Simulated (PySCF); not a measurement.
Gas-phase reaction: CH3CCl3 + Cl → CCl3 + CH3Cl

Computed with PySCF and rigid-rotor harmonic-oscillator thermochemistry at 1 bar. † marks an energy on the PBE0/def2-TZVP geometry and frequencies; other levels use their own. MP2 and CCSD(T) freeze the core. 6-31G* has spherical d functions here. Open shells (unrestricted): Cl (multiplicity 2), CCl3 (multiplicity 2); the rest are closed-shell singlets. Spin-orbit splitting is ignored; it lowers the true energy and changes the entropy of Cl. B3LYP is the form with VWN-RPA correlation. MP2 isn't extrapolated to the basis-set limit. CCSD(T) isn't extrapolated to the basis-set limit.

```csv
level,"ΔH°(298 K), kJ"
B3LYP/6-31G*,3
B3LYP/def2-TZVP†,-13
CCSD(T)/def2-SVP†,49
CCSD(T)/def2-TZVPP†,…
HF/6-31G*,…
HF/def2-TZVP†,…
MP2/def2-SVP†,…
MP2/def2-TZVPP†,25
PBE/def2-TZVP†,-27
PBE0/def2-SVP†,10
PBE0/def2-TZVP,-14
```

### Question
Complete the blanks.

### Answer

- CCSD(T)/def2-TZVPP†, ΔH°(298 K), kJ: 20
- HF/6-31G*, ΔH°(298 K), kJ: 38
- HF/def2-TZVP†, ΔH°(298 K), kJ: 24
- MP2/def2-SVP†, ΔH°(298 K), kJ: 56
